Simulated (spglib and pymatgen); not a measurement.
Simulated powder pattern, Cu Kα, λ = 1.54184 Å (kinematic, ideal powder, no thermal factors, no anomalous dispersion; the 14 strongest lines at most, above 1 %, up to 2θ = 90°):

```json
[
 {"2θ (°)": "26.94", "I/Imax (%)": "20"},
 {"2θ (°)": "27.98", "I/Imax (%)": "37"},
 {"2θ (°)": "39.23", "I/Imax (%)": "100"},
 {"2θ (°)": "39.99", "I/Imax (%)": "47"},
 {"2θ (°)": "48.88", "I/Imax (%)": "17"},
 {"2θ (°)": "55.53", "I/Imax (%)": "9.0"},
 {"2θ (°)": "57.83", "I/Imax (%)": "16"},
 {"2θ (°)": "63.31", "I/Imax (%)": "8.4"},
 {"2θ (°)": "64.92", "I/Imax (%)": "7.9"},
 {"2θ (°)": "65.45", "I/Imax (%)": "7.7"},
 {"2θ (°)": "70.60", "I/Imax (%)": "18"},
 {"2θ (°)": "72.12", "I/Imax (%)": "33"},
 {"2θ (°)": "84.35", "I/Imax (%)": "11"},
 {"2θ (°)": "86.28", "I/Imax (%)": "5.3"}
]
```

Problem. To which candidate does the pattern belong?
A) MnAu, P4/mmm (No. 123), a = b = 3.1887 Å, c = 3.3099 Å, α = β = γ = 90.00°
B) Mn2B, I4/mcm (No. 140), a = b = 5.0725 Å, c = 4.1026 Å, α = β = γ = 90.00°
C) Mn3Ge, Pm-3m (No. 221), a = b = c = 3.6515 Å, α = β = γ = 90.00°
D) MnO, P6₃mc (No. 186), a = b = 3.4200 Å, c = 5.3472 Å, α = β = 90.00°, γ = 120.00°

Solution. A, MnAu, P4/mmm (No. 123), a = b = 3.1887 Å, c = 3.3099 Å, α = β = γ = 90.00°

Other candidates: MnO, DFT-relaxed, Materials Project mp-999539; Mn3Ge, DFT-relaxed, Materials Project mp-20139; Mn2B, DFT-relaxed, Materials Project mp-20318.

Structure: Materials Project mp-12675, relaxed with DFT. By spglib and pymatgen, symprec 0.01 Å.
